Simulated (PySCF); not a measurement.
Calculation: PBE-D3(BJ)/def2-TZVP // B3LYP-D3(BJ)/def2-TZVP in PySCF 2.14.0. All species are isolated molecules in the gas phase. One relaxed conformer stands for a flexible species; it need not be the lowest. 

Reference species (SMILES): `B[C](F)F` (H–B–C–F torsion 180°) (neutral, multiplicity 2).

```
Quantity                         Result
-----------------------------  --------
highest occupied spin orbital  -6.03 eV
```

Changed species: `F[C](F)Br` (radical fragment; the reference has radical fragment).

Predict the effect on the highest occupied spin orbital.

the highest occupied spin orbital rises by 0.32 eV, to -5.71 eV.
